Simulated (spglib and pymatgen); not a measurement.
```
Cs2W(OF2)2
1.0
    5.53076    -3.10469     0.00000
    5.53076     3.10469     0.00000
   -0.11992     0.00000     4.96881
Cs W O F
2 1 2 4
Direct
  0.67500   0.67500   0.30398
  0.32500   0.32500   0.69602
  0.00000   0.00000   0.00000
  0.85880   0.85880   0.80570
  0.14120   0.14120   0.19430
  0.28932   0.84032   0.77377
  0.71068   0.15968   0.22623
  0.15968   0.71068   0.22623
  0.84032   0.28932   0.77377
```

Give the reciprocal lattice vectors (with 2π) and the volume of the Brillouin zone.

rows in 1/Å:
```
 0.5680  -1.0119   0.0137
 0.5680   1.0119   0.0137
 0.0000   0.0000   1.2645
```

Zone volume 1.454 Å⁻³.

How many irreducible k-points remain of a Γ-centred 6×6×7 mesh, with time reversal?

76 of 252.

Coordinates from mp-1226138 of the Materials Project (computed, not measured). By spglib and pymatgen, symprec 0.01 Å.
